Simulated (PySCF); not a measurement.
Gas-phase reaction: 3 GaH(CH3)2 + C3H6 (propylene) = 3 Ga(CH3)3

Method: PySCF energies plus ideal-gas RRHO corrections (1 bar). † marks an energy on the PBE0/def2-TZVP geometry and frequencies; other levels use their own. CCSD(T) freezes the core. 6-31G* has spherical d functions here. All species are closed-shell singlets. Ga: all electrons, no relativistic terms. GaH(CH3)2: computed as isolated molecules; such fragments, hydroxides, amides, oligomers or adducts are transient or little studied in the gas. CCSD(T) isn't extrapolated to the basis-set limit.

| level | ΔH°(298 K), kJ |
|---|---|
| CCSD(T)/def2-SVP† | -150 |
| HF/6-31G* | [?] |
| M06-2X/def2-TZVP† | [?] |
| PBE/def2-SVP | -161 |
| PBE0/def2-QZVP† | -178 |
| LDA/def2-TZVP† | [?] |
| ωB97M-V/def2-TZVP† | -175 |

**Question.** Complete the blanks.

**Answer.** 
- HF/6-31G*, ΔH°(298 K), kJ: -129
- M06-2X/def2-TZVP†, ΔH°(298 K), kJ: -191
- LDA/def2-TZVP†, ΔH°(298 K), kJ: -197
